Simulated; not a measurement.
Habitual settings against a tight run: AgNO3 (P1, 10 atoms in the cell)

Self-consistent single point.

```yaml
crystal:
  lattice:
    - [2.57619, 1.48736, 5.44173]
    - [-2.57619, 1.48736, 5.44173]
    - [0.00000, -2.97473, 5.44173]
  atoms:
    - { symbol: Ag, position: [0.99865, 0.99251, 0.00069] }
    - { symbol: Ag, position: [0.49661, 0.48682, 0.50785] }
    - { symbol: N, position: [0.21988, 0.22786, 0.22030] }
    - { symbol: N, position: [0.71969, 0.71806, 0.72841] }
    - { symbol: O, position: [0.66758, 0.99401, 0.50463] }
    - { symbol: O, position: [0.51001, 0.66318, 0.99509] }
    - { symbol: O, position: [0.99553, 0.51354, 0.66369] }
    - { symbol: O, position: [0.00471, 0.50417, 0.16056] }
    - { symbol: O, position: [0.49534, 0.16383, 0.00817] }
    - { symbol: O, position: [0.16573, 0.00975, 0.48435] }
```

Method of the run: r2SCAN, default PAW files made with PBE (plane waves).

Base settings: basis.ecutwfc = 500 eV; kpoints.mp_grid.grid = 4 4 4; hamiltonian.xc = r2scan; hamiltonian.pseudopotentials = {kind: paw} (the program's default PAW files); scf.occupations.method = gaussian; scf.occupations.width = 0.05 eV.

Tight run (finer mesh or higher cutoff; not a proven limit): basis.ecutwfc: 500 eV → 700 eV; kpoints.mp_grid.grid: 4 4 4 → 6 6 6; scf.convergence.dr2_threshold: default (1e-07 eV) → 1e-09 eV. It gave top of the valence band (on the code's own zero) 5.69 eV; gap on the k-point mesh 1.98 eV; pressure -3.77 GPa; largest force (vector length) 2.038 eV/Å.

Quick runs, as changes from the base:
- A: the base itself
- B: basis.ecutwfc: 500 eV → 400 eV; kpoints.mp_grid.grid: 4 4 4 → 6 6 6
- C: basis.ecutwfc: 500 eV → 250 eV; kpoints.mp_grid.grid: 4 4 4 → 2 2 2; scf.occupations.method: gaussian → cold; scf.occupations.width: 0.05 eV → 0.136 eV
- D: basis.ecutwfc: 500 eV → 300 eV; kpoints.mp_grid.grid: 4 4 4 → 6 6 6; scf.convergence.dr2_threshold: default (1e-07 eV) → 0.0001 eV

Dashes: time of C, under 30 s.

Gaps are read on each run's own mesh, which may miss the band edges.

The count of work is k-points × plane waves × bands × iterations; it is no time. Core times come from one kind of shared machine and are given to one figure; runs under 30 s give none.

Pressures in the table are the program's without its Pulay estimate, at a fixed set of plane waves; the tight run's value above holds the estimate.

The starting cell comes from a database of computed structures (which also holds hypothetical and non-ambient phases and stackings), without a prior relaxation at this level. Its atoms were displaced at random from the sites of space group no. 161. In the base run, with a pressure of about -4 GPa the cell is away from its equilibrium volume at this level. In the base run, forces exceed 1 eV/Å.

| run | energy less tight (meV/atom) | pressure less tight (GPa) | largest miss in a force vector (eV/Å) | gap on the mesh less tight (eV) | count of work / tight | core time / tight (rough) |
|---|---|---|---|---|---|---|
| A | 3.3 | -0.04 | 0.009 | -0.005 | 0.14 | 0.2 |
| B | 13.2 | -1.17 | 0.020 | -0.001 | 0.32 | 0.4 |
| C | 1676.9 | -102.41 | 0.560 | 0.125 | 0.013 | – |
| D | 346.9 | -27.19 | 0.375 | 0.025 | 0.15 | 0.2 |

Among the runs at the tight run's level, the energy misses run from 3.3 to 1676.9 meV/atom.

Left out of this page: 2 runs of the series outside the window shown, repeating another row's setting, or not comparable.

Keys are those of the program.
